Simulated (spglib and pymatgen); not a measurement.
Space group P2₁2₁2₁ (No. 19); a = 5.2245 Å, b = 7.7608 Å, c = 9.4964 Å, α = β = γ = 90.00°

```tsv
atom	site	symmetry	x	y	z
Na	4a	1	0.0244	0.2052	0.3339
Zn	4a	1	0.5216	0.3895	0.0111
Si	4a	1	0.5114	0.0154	0.1615
H	4a	1	0.0264	0.2801	0.6251
O	4a	1	0.8233	0.0194	0.1490
O	4a	1	0.4228	0.0404	0.3264
O	4a	1	0.3665	0.1677	0.0698
O	4a	1	0.1075	0.1668	0.5929
```

Problem. Expand the sites to the full conventional cell.

Solution. 32 atoms, in fractional coordinates:

```
atom       x       y       z
----  ------  ------  ------
Na    0.0244  0.2052  0.3339
Na    0.4756  0.7948  0.8339
Na    0.5244  0.2948  0.6661
Na    0.9756  0.7052  0.1661
Zn    0.0216  0.1105  0.9889
Zn    0.4784  0.8895  0.4889
Zn    0.5216  0.3895  0.0111
Zn    0.9784  0.6105  0.5111
Si    0.0114  0.4846  0.8385
Si    0.4886  0.5154  0.3385
Si    0.5114  0.0154  0.1615
Si    0.9886  0.9846  0.6615
H     0.0264  0.2801  0.6250
H     0.4736  0.7199  0.1250
H     0.5264  0.2199  0.3750
H     0.9736  0.7801  0.8750
O     0.1767  0.5194  0.3510
O     0.3233  0.4806  0.8510
O     0.6767  0.9806  0.6490
O     0.8233  0.0194  0.1490
O     0.0772  0.9596  0.8264
O     0.4228  0.0404  0.3264
O     0.5772  0.5404  0.1736
O     0.9228  0.4596  0.6736
O     0.1335  0.8323  0.5698
O     0.3665  0.1677  0.0698
O     0.6335  0.6677  0.4302
O     0.8665  0.3323  0.9302
O     0.1075  0.1668  0.5929
O     0.3925  0.8332  0.0929
O     0.6075  0.3332  0.4071
O     0.8925  0.6668  0.9071
```

Structure: Materials Project mp-699219, relaxed with DFT. Analysis: spglib and pymatgen, 0.01 Å.
